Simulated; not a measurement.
**MnSi: a form to analyse**

```
MnSi
1.0
    0.00000     2.42164     2.42164
    2.42164     0.00000     2.42164
    2.42164     2.42164     0.00000
Si Mn
1 1
Direct
  0.00000   0.00000   0.00000
  0.50000   0.50000   0.50000
```

**Question.** Compute the reciprocal basis b1, b2, b3 (a_i·b_j = 2π δ_ij).

**Answer.** rows in 1/Å:
```
-1.2973   1.2973   1.2973
 1.2973  -1.2973   1.2973
 1.2973   1.2973  -1.2973
```

Zone volume 8.733 Å⁻³.

**Question.** How many irreducible k-points remain of a Γ-centred 15×15×15 mesh, with time reversal?

**Answer.** 120 of 3375.

**Question.** Which high-symmetry points and path would a band plot use?

**Answer.** This is not unique; one that fits is the path of Hinuma et al. (seekpath, lattice type cF2): Γ–X, X–U, K–Γ, Γ–L, L–W, W–X.

| point | k1 | k2 | k3 |
|---|---|---|---|
| Γ | 0.0000 | 0.0000 | 0.0000 |
| X | 0.5000 | 0.0000 | 0.5000 |
| U | 0.6250 | 0.2500 | 0.6250 |
| K | 0.3750 | 0.3750 | 0.7500 |
| L | 0.5000 | 0.5000 | 0.5000 |
| W | 0.5000 | 0.2500 | 0.7500 |

The structure was relaxed: PBE, magnetic, in a state not proven the lowest, no dispersion term. The cell is a decorated prototype, which may or may not be a known phase. (spglib and pymatgen; tolerance 0.01 Å.)
